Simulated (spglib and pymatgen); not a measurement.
```cif
data_Fe4V8Zr6
_chemical_formula_sum 'Zr6 V8 Fe4'
_space_group_name_H-M_alt 'P-1'
_space_group_IT_number 2
_space_group_name_Hall '-P 1'
_cell_length_a 5.08460
_cell_length_b 5.10339
_cell_length_c 12.70442
_cell_angle_alpha 89.031
_cell_angle_beta 88.503
_cell_angle_gamma 61.027
loop_
_atom_site_label
_atom_site_type_symbol
_atom_site_symmetry_multiplicity
_atom_site_Wyckoff_symbol
_atom_site_fract_x
_atom_site_fract_y
_atom_site_fract_z
_atom_site_occupancy
Zr1 Zr 2 i 0.33350 0.33730 0.29280 1
Zr2 Zr 2 i 0.99710 0.00400 0.37680 1
Zr3 Zr 2 i 0.33240 0.33350 0.04240 1
V1 V 2 i 0.83150 0.33530 0.16760 1
V2 V 2 i 0.33550 0.32790 0.66580 1
V3 V 1 a 0.00000 0.00000 0.00000 1
V4 V 1 g 0.00000 0.50000 0.50000 1
V5 V 2 i 0.33200 0.83580 0.16750 1
Fe1 Fe 1 h 0.50000 0.50000 0.50000 1
Fe2 Fe 2 i 0.16740 0.16490 0.83260 1
Fe3 Fe 1 f 0.50000 0.00000 0.50000 1
```

Q: Decompose the zone-centre vibrations into irreducible representations and say which are IR or Raman active.

A: Point group -1, 18 atoms in the primitive cell, 54 modes. Γ = 21Ag + 33Au. Acoustic: 3Au. IR active: 30Au. Raman active: 21Ag. Silent: none. (Labels as in phonopy's character tables, standard setting.)

Structure: Materials Project mp-1215874, relaxed with DFT. By spglib and pymatgen, symprec 0.01 Å.
